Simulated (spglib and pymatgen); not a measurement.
**SmCd₂: a form to analyse**

The cell below is in an arbitrary setting: basis, origin, orientation and order of atoms are not standard.

```
CELL_PARAMETERS angstrom
      2.49868     4.32784     3.47146
      4.99736     0.00000     0.00000
     -2.49868     4.32784    -3.47146
ATOMIC_POSITIONS crystal
  Cd 0.70157 0.33939 0.57158
  Cd 0.03490 0.33939 0.90492
  Cd 0.20157 0.83939 0.07158
  Cd 0.53490 0.83939 0.40492
  Sm 0.11824 0.58939 0.48825
  Sm 0.61824 0.08939 0.98825
```

Question: Find the space group, the conventional cell and the occupied Wyckoff positions.

Answer: Hexagonal, point group 6/mmm, Pearson symbol hP3; the primitive cell holds 3 atoms. Sites, in one of the equivalent choices of origin:

Space group P6/mmm (No. 191); a = b = 4.997 Å, c = 3.471 Å, α = β = 90.00°, γ = 120.00°

| atom | site | symmetry | x | y | z |
|---|---|---|---|---|---|
| Sm | 1a | 6/mmm | 0.0000 | 0.0000 | 0.0000 |
| Cd | 2d | -6m2 | 0.3333 | 0.6667 | 0.5000 |

Coordinates from mp-30495 of the Materials Project (computed, not measured). By spglib and pymatgen, symprec 0.01 Å.
